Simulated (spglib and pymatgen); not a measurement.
```cif
data_Cs4
_chemical_formula_sum 'Cs4'
_space_group_name_H-M_alt 'P63/mmc'
_space_group_IT_number 194
_space_group_name_Hall '-P 6c 2c'
_cell_length_a 5.56591
_cell_length_b 5.56591
_cell_length_c 18.52158
_cell_angle_alpha 90.000
_cell_angle_beta 90.000
_cell_angle_gamma 120.000
loop_
_atom_site_label
_atom_site_type_symbol
_atom_site_symmetry_multiplicity
_atom_site_Wyckoff_symbol
_atom_site_fract_x
_atom_site_fract_y
_atom_site_fract_z
_atom_site_occupancy
Cs1 Cs 2 a 0.00000 0.00000 0.00000 1
Cs2 Cs 2 c 0.33333 0.66667 0.25000 1
```

What layers does a cut along (001) meet, and what is the surface unit cell?

Surface mesh 5.566 Å × 5.566 Å, angle 120.0°, area 26.83 Å². The stacking repeats (up to a lateral shift) every 18.522 Å. Layers (atoms within 0.1 Å grouped), per mesh:

```tsv
layer	height (Å)	atoms	gap to next (Å)
1	0.00	Cs	4.63
2	4.63	Cs	4.63
3	9.26	Cs	4.63
4	13.89	Cs	4.63
```

The structure is the DFT-relaxed one (GGA, GGA+U or r2SCAN) of Materials Project entry mp-639727. Worked out with spglib and pymatgen to 0.01 Å.
